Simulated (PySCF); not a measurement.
Gas-phase reaction: 3 Ge2H6 + 3 SiH4 + c-Si3H6 → 6 H3SiGeH3

Energies from PySCF, thermal terms from the rigid-rotor harmonic-oscillator model, ideal gas at 1 bar. † marks an energy on the PBE0/def2-TZVP geometry and frequencies; other levels use their own. CCSD(T) freezes the core. All species are closed-shell singlets. Ge: all electrons, no relativistic terms. c-Si3H6: computed as isolated molecules; such fragments, hydroxides, amides, oligomers or adducts are transient or little studied in the gas. CCSD(T) isn't extrapolated to the basis-set limit; its ΔH°(298 K) is -122.3 kJ in def2-SVP and -130.0 kJ in def2-TZVPP. The harmonic model lacks anharmonicity and excited electronic states, which grow with temperature; levels with a mode under 35 cm⁻¹ are left out. Internal rotation in Ge2H6, H3SiGeH3 is treated as a harmonic vibration of one conformer, which makes the entropy rough.

ΔH° and ΔS° at 298 K: BLYP/def2-TZVP† -119 kJ, -65 J/K; CCSD(T)/def2-SVP† -122 kJ, -65 J/K; M06-2X/def2-TZVP† -121 kJ, -65 J/K; PBE/def2-SVP -125 kJ, -65 J/K; PBE0/def2-SVP† -131 kJ, -65 J/K; PBE0/def2-TZVP -129 kJ, -65 J/K.

Task: With the heat capacities included, give log10 K (1 bar) at 1000, 1400, 1600, 1800, 2500 K from BLYP/def2-TZVP†, CCSD(T)/def2-SVP†, M06-2X/def2-TZVP†, PBE/def2-SVP, PBE0/def2-SVP†, PBE0/def2-TZVP.

Result: 
| T (K) | BLYP/def2-TZVP† | CCSD(T)/def2-SVP† | M06-2X/def2-TZVP† | PBE/def2-SVP | PBE0/def2-SVP† | PBE0/def2-TZVP |
|---|---|---|---|---|---|---|
| 1000 | 3.1 | 3.3 | 3.2 | 3.5 | 3.8 | 3.7 |
| 1400 | 1.5 | 1.7 | 1.6 | 1.8 | 2.0 | 1.9 |
| 1600 | 1.1 | 1.2 | 1.1 | 1.3 | 1.5 | 1.4 |
| 1800 | 0.7 | 0.8 | 0.8 | 0.9 | 1.1 | 1.0 |
| 2500 | 0.0 | 0.0 | 0.0 | 0.1 | 0.2 | 0.2 |
